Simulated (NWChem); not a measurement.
Molecule: C₄H₃FOS; SMILES Fc1cocc1S

```xyz
10

F      2.0537     0.1973     0.0000
C      0.7892     0.5764     0.0000
C      0.3103     1.8511     0.0000
O     -1.0360     1.8113     0.0000
C     -1.4202     0.5187     0.0000
C     -0.3324    -0.3106     0.0000
S     -0.1913    -2.0582     0.0000
H      0.7922     2.8239     0.0000
H     -2.4898     0.3273     0.0000
H     -1.5186    -2.3004     0.0000
```
Atoms are numbered in this order, from 1.

Results from NWChem. Structure relaxed at the PBE0/def2-SVP level. B3LYP is NWChem's, with the RPA form of VWN correlation. Total energies of different functionals are on different scales.

```json
[
 {"level": "PBE/def2-SVP", "energy (Ha)": "-726.5431", "highest occupied level (eV)": "-5.24", "orbital gap (eV)": "4.51", "dipole (D)": "1.58"},
 {"level": "B3LYP/def2-SVP", "energy (Ha)": "-727.0825", "highest occupied level (eV)": "-6.13", "orbital gap (eV)": "6.09", "dipole (D)": "1.66"},
 {"level": "PBE0/def2-SVP", "energy (Ha)": "-726.5807", "highest occupied level (eV)": "-6.42", "orbital gap (eV)": "6.53", "dipole (D)": "1.77"},
 {"level": "TPSSh/def2-SVP", "energy (Ha)": "-727.0980", "highest occupied level (eV)": "-5.79", "orbital gap (eV)": "5.48", "dipole (D)": "1.73"},
 {"level": "Hartree-Fock/def2-SVP", "energy (Ha)": "-724.6109", "highest occupied level (eV)": "-8.76", "orbital gap (eV)": "12.56", "dipole (D)": "2.05"},
 {"level": "BLYP/def2-SVP", "energy (Ha)": "-726.9850", "highest occupied level (eV)": "-5.02", "orbital gap (eV)": "4.47", "dipole (D)": "1.50"}
]
```
